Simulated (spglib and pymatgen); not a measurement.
Hf₉NiMo₄: hexagonal, a = 8.7133 Å, b = 8.7133 Å, c = 8.4194 Å, α = 90.00°, β = 90.00°, γ = 120.00°.

Q: Give the spacings of the planes (-2 1 1) and (-2 2 1) and the angle between them.

A: d(-2 1 1) = 3.869 Å, d(-2 2 1) = 3.443 Å, angle between normals 27.1°; both lie in the zone [-1 0 -2].

Q: Compute d for (-1 2 2) and (302) and their interplanar angle.

A: d(-1 2 2) = 3.027 Å, d(302) = 2.159 Å, angle between normals 68.4°; both lie in the zone [2 4 -3].

Q: Compute d for (1 3 -2) and (213) and their interplanar angle.

A: d(1 3 -2) = 1.874 Å, d(213) = 2.000 Å, angle between normals 76.0°; both lie in the zone [11 -7 -5].

The structure is the DFT-relaxed one (GGA, GGA+U or r2SCAN) of Materials Project entry mp-1194426. By spglib and pymatgen, symprec 0.01 Å.
